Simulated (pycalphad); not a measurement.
CALPHAD calculation (pycalphad, COST 507 light-alloy database (1999)), 1 atm. The data set is of 1999 and partly superseded. Phase fractions are per mole of atoms.

Task: Give the equilibrium state of W-39.1Al (at.%) at 1877 °C.

Result: bcc, fraction 0.521, with 7.8 Al at.%; liquid, fraction 0.479, with 73.1 Al at.%.

Task: Give the equilibrium state of W-39.1Al (at.%) at 1052 °C.

Result: 
```
T = 1325.00 K, P = 101325 Pa, N = 1 mol of atoms
G = -70849 J/mol, H = 23557 J/mol, S = 71.25 J/(mol K)  (SER reference)
chemical potentials (J/mol): W -68435, Al -74609
phase             fraction       x(W)      x(Al)
BCC_A2              0.6008     0.8808     0.1192
AL4W                0.3992     0.2000     0.8000
```

Database names, with the compositions (at.%) that they take in these runs: AL4W: Al 80 W 20. BCC_A2 is bcc.
